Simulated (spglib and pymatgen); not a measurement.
Eu(In₂Ag)₄: one structure

Space group I4/mmm (No. 139); a = 10.637 Å, b = 10.637 Å, c = 6.217 Å, α = 90.00°, β = 90.00°, γ = 90.00°

```
atom  site  symmetry       x       y       z
----  ----  --------  ------  ------  ------
Eu      2a     4/mmm  0.0000  0.0000  0.0000
In      8i      m2m.  0.0000  0.3470  0.0000
In      8j      m2m.  0.0000  0.2122  0.5000
Ag      8f     ..2/m  0.2500  0.2500  0.2500
```

Question: Which lines does a powder of this crystal give with Fe Kα radiation (λ = 1.93735 Å)?

Answer: Simulated powder pattern, Fe Kα, λ = 1.93735 Å (kinematic, ideal powder, no thermal factors, no anomalous dispersion; the 30 strongest lines at most, above 1 %, up to 2θ = 90°):

```
2θ (°)  d (Å)  I/Imax (%)          hkl
------  -----  ----------  -----------
20.99   5.318         5.1        (200)
29.71   3.778         4.8        (211)
33.47   3.364         4.7        (310)
36.31   3.109          18        (002)
36.66   3.080          49        (301)
42.31   2.684          72        (202)
42.62   2.665         100        (321)
42.73   2.659          61        (400)
45.46   2.507         4.3        (330)
47.69   2.396          64        (222)
47.97   2.383          20        (411)
48.07   2.378          32        (420)
55.34   2.086         4.0        (510)
57.53   2.013         5.0  (431)+(501)
59.52   1.952         4.0        (332)
61.70   1.889         5.8        (422)
62.02   1.880         5.2        (440)
64.15   1.824         6.3        (530)
65.56   1.789         9.4        (303)
68.00   1.732         4.4        (512)
69.67   1.696          24        (323)
70.33   1.682         6.3        (620)
73.67   1.616         5.8        (413)
74.25   1.605         7.4        (541)
76.00   1.573         7.9        (532)
77.10   1.554          12        (004)
77.95   1.540          31        (602)
78.17   1.536          24        (631)
80.17   1.504         5.4  (550)+(710)
81.82   1.479         6.1        (622)
```

The structure is the DFT-relaxed one (GGA, GGA+U or r2SCAN) of Materials Project entry mp-1103870. Worked out with spglib and pymatgen to 0.01 Å.
